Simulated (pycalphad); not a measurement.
An equivalent pycalphad script:

```python
from pycalphad import Database, equilibrium, calculate, variables as v
import numpy as np
db = Database('COST507.tdb')
comps = ['TI', 'AL', 'VA']
phases = ['AL11TI5', 'AL2TI', 'AL3M_D022', 'ALM_D019', 'ALTI', 'BCC_A2', 'FCC_A1', 'HCP_A3', 'LIQUID']
eq = equilibrium(db, comps, phases, {v.X('AL'): 0.0022, v.T: np.arange(2100, 499, -40), v.P: 101325, v.N: 1}, output=['HM', 'SM'])
```

Source of the numbers: pycalphad with the COST 507 light-alloy database (1999); pressure 1 atm. These are 1990s assessments: newer ones move some temperatures and phases. Phase fractions are per mole of atoms. Diffusion is slow at the low end, where real alloys seldom reach equilibrium.

Results at three of the temperatures:

```
T = 1300.00 K, P = 101325 Pa, N = 1 mol of atoms
G = -66567 J/mol, H = 34098 J/mol, S = 77.43 J/(mol K)  (SER reference)
chemical potentials (J/mol): Ti -66301, Al -186879
phase             fraction      x(Ti)      x(Al)
BCC_A2              1.0000     0.9978     0.0022
```

```
T = 700.00 K, P = 101325 Pa, N = 1 mol of atoms
G = -27032 J/mol, H = 10966 J/mol, S = 54.28 J/(mol K)  (SER reference)
chemical potentials (J/mol): Ti -26770, Al -145622
phase             fraction      x(Ti)      x(Al)
HCP_A3              1.0000     0.9978     0.0022
```

```
T = 660.00 K, P = 101325 Pa, N = 1 mol of atoms
G = -24896 J/mol, H = 9770 J/mol, S = 52.52 J/(mol K)  (SER reference)
chemical potentials (J/mol): Ti -24635, Al -143062
phase             fraction      x(Ti)      x(Al)
HCP_A3              1.0000     0.9978     0.0022
```

Changes of the phase set, refined by bisection:

| T (°C) | phases above | phases below |
|---|---|---|
| 1668.6 | liquid | bcc + liquid |
| 1668.5 | bcc + liquid | bcc |
| 885.4 | bcc | bcc + hcp |
| 884.1 | bcc + hcp | hcp |

BCC_A2 is bcc; HCP_A3 is hcp.
